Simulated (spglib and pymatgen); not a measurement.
# K2TeCl6: a form to analyse

An unreduced description of a crystal follows.

```xyz
9
Lattice="10.1468 5.0734 5.0734 0.0000 10.1468 0.0000 5.0734 0.0000 5.0734" Properties=species:S:1:pos:R:3 pbc="T T T"
Cl     5.4799     9.7785     3.2809
Cl    10.5532    12.3204     5.8123
Cl     8.0218     4.7051     5.8123
Cl    10.5532     7.2365     5.8123
Cl     5.4799     4.7051     3.2704
Cl     8.0113     9.7785     5.8123
K     13.0899    12.3152     8.3490
K     13.0899     7.2418     8.3490
Te    10.5532     9.7785     5.8123
```

Question: Find the space group, the conventional cell and the occupied Wyckoff positions.

Answer: Cubic, point group m-3m, Pearson symbol cF36; the primitive cell holds 9 atoms. Sites, in one of the equivalent choices of origin:

Space group Fm-3m (No. 225); a = b = c = 10.147 Å, α = β = γ = 90.00°

```csv
atom,site,symmetry,x,y,z
K,8c,-43m,0.2500,0.2500,0.2500
Te,4a,m-3m,0.0000,0.0000,0.0000
Cl,24e,4m.m,0.0000,0.0000,0.2505
```

The structure is the DFT-relaxed one (GGA, GGA+U or r2SCAN) of Materials Project entry mp-569149. By spglib and pymatgen, symprec 0.01 Å.
